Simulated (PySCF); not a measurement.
Gas-phase reaction: Zn + 4 F + 2 CCl = ZnCl2 + C2F4

Energies from PySCF, thermal terms from the rigid-rotor harmonic-oscillator model, ideal gas at 1 bar. † marks an energy on the PBE0/def2-TZVP geometry and frequencies; other levels use their own. MP2 and CCSD(T) freeze the core. 6-31G* has spherical d functions here. Open shells (unrestricted): F (multiplicity 2, electronic degeneracy 6), CCl (multiplicity 2, electronic degeneracy 4); the rest are closed-shell singlets. Spin-orbit splitting is ignored; it lowers the true energy and changes the entropy of F, CCl. Zn: all electrons, no relativistic terms. MP2 isn't extrapolated to the basis-set limit; its ΔH°(298 K) is -2330.6 kJ in def2-SVP and -2359.2 kJ in def2-TZVPP. CCSD(T) isn't extrapolated to the basis-set limit; its ΔH°(298 K) is -2161.6 kJ in def2-SVP and -2189.8 kJ in def2-TZVPP. The harmonic model lacks anharmonicity and excited electronic states, which grow with temperature; levels with a mode under 35 cm⁻¹ are left out. Soft modes under 120 cm⁻¹ make the harmonic entropy rough for ZnCl2.

ΔH° and ΔS° at 298 K: CCSD(T)/def2-TZVPP† -2190 kJ, -677 J/K; HF/6-31G* -1647 kJ, -678 J/K; M06-2X/def2-TZVP† -2289 kJ, -677 J/K; MP2/def2-TZVPP† -2359 kJ, -677 J/K.

**Question.** With the heat capacities included, give log10 K (1 bar) at 600, 1000, 1200, 1600, 2500 K from CCSD(T)/def2-TZVPP†, HF/6-31G*, M06-2X/def2-TZVP†, MP2/def2-TZVPP†.

**Answer.** 
| T (K) | CCSD(T)/def2-TZVPP† | HF/6-31G* | M06-2X/def2-TZVP† | MP2/def2-TZVPP† |
|---|---|---|---|---|
| 600 | 155.0 | 107.7 | 163.7 | 169.8 |
| 1000 | 78.6 | 50.1 | 83.8 | 87.4 |
| 1200 | 59.5 | 35.7 | 63.8 | 66.9 |
| 1600 | 35.6 | 17.7 | 38.9 | 41.2 |
| 2500 | 10.0 | -1.6 | 12.0 | 13.5 |
